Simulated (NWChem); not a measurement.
System: C₂H₇FSi; SMILES CC[SiH2]F

```xyz
11

Si     0.5042    -0.7666     0.1514
F     -0.9571    -1.4596    -0.1572
C      0.4711     1.0164    -0.4411
C     -0.6152     1.8761     0.2213
H      0.7276    -0.8391     1.6376
H      1.5541    -1.5631    -0.5728
H      1.4848     1.4396    -0.2573
H      0.3483     1.0037    -1.5465
H     -1.6252     1.4584     0.0341
H     -0.4800     1.9265     1.3217
H     -0.6076     2.9170    -0.1615
```
Atoms are numbered in this order, from 1.

All runs: NWChem. The geometry was optimised at PBE-D3(BJ)/def2-SVP. Level: PBE0/def2-SVP with SMD (1 M gas to 1 M solution), gas-phase geometry. Reactions with the solvent are ignored.

```csv
solvent,dielectric constant,solvation free energy (kcal/mol),cavity-dispersion-structure term (kcal/mol),dipole in solution (D)
water,78.4,0.9,3.4,2.29
toluene,2.37,-2.4,-1.0,2.09
chloroform,4.71,-3.0,-1.0,2.19
diethyl ether,4.24,-2.9,-1.0,2.18
```
